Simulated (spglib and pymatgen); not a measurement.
Simulated powder pattern, Co Kα, λ = 1.79026 Å (kinematic, ideal powder, no thermal factors, no anomalous dispersion; the 14 strongest lines at most, above 1 %, up to 2θ = 90°):

```tsv
2θ (°)	I/Imax (%)
32.02	39
38.71	100
40.59	25
41.24	45
48.13	18
48.70	48
50.79	26
56.69	19
66.61	11
66.95	12
67.41	22
68.49	12
79.55	14
81.35	13
```

Question: Pick the candidate that matches the pattern.
A) GdNi, Cmcm (No. 63), a = 3.7707 Å, b = 10.3224 Å, c = 4.1748 Å, α = β = γ = 90.00°
B) SiNi2, P6₃/mmc (No. 194), a = b = 3.8726 Å, c = 4.9162 Å, α = β = 90.00°, γ = 120.00°
C) GdNi3, R-3m, hexagonal axes (No. 166), a = b = 4.9388 Å, c = 24.5716 Å, α = β = 90.00°, γ = 120.00°
D) Ni3Ge, Pm-3m (No. 221), a = b = c = 3.5303 Å, α = β = γ = 90.00°

Answer: A, GdNi, Cmcm (No. 63), a = 3.7707 Å, b = 10.3224 Å, c = 4.1748 Å, α = β = γ = 90.00°

Other candidates: GdNi3, DFT-relaxed, Materials Project mp-1101986; SiNi2, DFT-relaxed, Materials Project mp-507; Ni3Ge, DFT-relaxed, Materials Project mp-21008.

Coordinates from mp-542632 of the Materials Project (computed, not measured). By spglib and pymatgen, symprec 0.01 Å.
